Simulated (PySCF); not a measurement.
Gas-phase reaction: ZnCH₃ + CH + 2 HCl ⇌ Zn + 2 CH₃Cl

Method: PySCF energies (xtb for GFN2) plus ideal-gas RRHO corrections (1 bar). † marks an energy on the PBE0/def2-TZVP geometry and frequencies; other levels use their own. 6-31G* has spherical d functions here. Open shells (unrestricted): ZnCH₃ (multiplicity 2), CH (multiplicity 2, electronic degeneracy 4); the rest are closed-shell singlets. GFN2 has no spin-polarisation term. Spin-orbit splitting is ignored; it lowers the true energy and changes the entropy of CH. B3LYP is the form with VWN-RPA correlation. Zn: all electrons, no relativistic terms. ZnCH₃: computed as isolated molecules; such fragments, hydroxides, amides, oligomers or adducts are transient or little studied in the gas. The harmonic model lacks anharmonicity and excited electronic states, which grow with temperature; levels with a mode under 35 cm⁻¹ are left out. Warning, spin contamination: CH (B3LYP/def2-TZVP†, M06-2X/def2-TZVP†, PBE/def2-SVP).

ΔH° and ΔS° at 298 K: B3LYP/6-31G* -646 kJ, -180 J/K; B3LYP/def2-TZVP† -658 kJ, -182 J/K; GFN2-xTB -784 kJ, -187 J/K; M06-2X/def2-TZVP† -669 kJ, -182 J/K; PBE/def2-SVP -683 kJ, -182 J/K.

### Question
With the heat capacities included, give log10 K (1 bar) at 500, 1200, 1400, 1600, 2500 K from B3LYP/6-31G*, B3LYP/def2-TZVP†, GFN2-xTB, M06-2X/def2-TZVP†, PBE/def2-SVP.

### Answer
```tsv
T (K)	B3LYP/6-31G*	B3LYP/def2-TZVP†	GFN2-xTB	M06-2X/def2-TZVP†	PBE/def2-SVP
500	57.9	59.0	71.9	60.2	61.7
1200	18.0	18.5	23.7	18.9	19.6
1400	14.0	14.3	18.7	14.7	15.3
1600	10.9	11.2	15.1	11.6	12.1
2500	3.3	3.5	5.8	3.7	4.1
```
